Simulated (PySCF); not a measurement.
Gas-phase reaction: VOF₃ + F₂O ⇌ VF₅ + O₂

Computed with PySCF (xtb for GFN2) and rigid-rotor harmonic-oscillator thermochemistry at 1 bar. † marks an energy on the PBE0/def2-TZVP geometry and frequencies; other levels use their own. CCSD(T) freezes the core. 6-31G* has spherical d functions here. Open shells (unrestricted): O₂ (multiplicity 3); the rest are closed-shell singlets. GFN2 has no spin-polarisation term. B3LYP is the form with VWN-RPA correlation. CCSD(T) isn't extrapolated to the basis-set limit; its ΔH°(298 K) is -239.9 kJ in def2-SVP and -247.2 kJ in def2-TZVPP. The harmonic model lacks anharmonicity and excited electronic states, which grow with temperature; levels with a mode under 35 cm⁻¹ are left out. Soft modes under 120 cm⁻¹ make the harmonic entropy rough for VF₅. Warning, large T1 diagnostic: VF₅, VOF₃ (CCSD(T)/def2-SVP†, CCSD(T)/def2-TZVPP†).

ΔH° and ΔS° at 298 K: B3LYP/6-31G* -301 kJ, -20 J/K; B3LYP/def2-TZVP† -294 kJ, -19 J/K; CCSD(T)/def2-SVP† -240 kJ, -19 J/K; CCSD(T)/def2-TZVPP† -247 kJ, -19 J/K; GFN2-xTB -190 kJ, -23 J/K.

With the heat capacities included, give log10 K (1 bar) at 600, 800, 1000, 1200, 1600 K from B3LYP/6-31G*, B3LYP/def2-TZVP†, CCSD(T)/def2-SVP†, CCSD(T)/def2-TZVPP†, GFN2-xTB.


```
T (K)  B3LYP/6-31G*  B3LYP/def2-TZVP†  CCSD(T)/def2-SVP†  CCSD(T)/def2-TZVPP†  GFN2-xTB
-----  ------------  ----------------  -----------------  -------------------  --------
600            25.2              24.7               19.9                 20.6      15.4
800            18.7              18.3               14.8                 15.2      11.3
1000           14.8              14.5               11.7                 12.1       8.9
1200           12.2              12.0                9.6                  9.9       7.2
1600            9.0               8.8                7.1                  7.3       5.2
```
